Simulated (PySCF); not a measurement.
# From computed data to an observable: refractive index and permittivity of the vapour

B(AsH2)(H)(OMe) (CH6AsBO), SMILES COB[AsH2].

Geometry optimised at B3LYP-D3(BJ)/def2-SVP. The structure was generated by enumeration, and PubChem lists no compound with its InChIKey, so it may never have been made. One conformer was computed; it need not be the lowest.

PBE/def2-TZVP (PySCF) gives a mean static polarisability of 67.0 bohr³ and a dipole moment of 2.27 D. Take an ideal gas at 298.15 K and 1 bar, whether or not the substance is that volatile.

Question: Work out n − 1 in the optical limit and the static ε − 1.

Answer: 
Polarisability volume α' = 67.0 × 0.148185 = 9.93 Å³. Number density N = p/kT = 2.43e-5 Å⁻³.
Dilute limit of Lorentz–Lorenz: n − 1 = 2π N α' = 0.0015.
Orientation term of Debye: μ²/(3kT) = 8.098 Å³ × μ²(D²) = 41.73 Å³.
ε − 1 = 4π N (α' + μ²/3kT) = 0.016. Orientation of the dipole supplies 81 % of the static response; it can't follow optical fields. Vibrational polarisation and dispersion are left out.
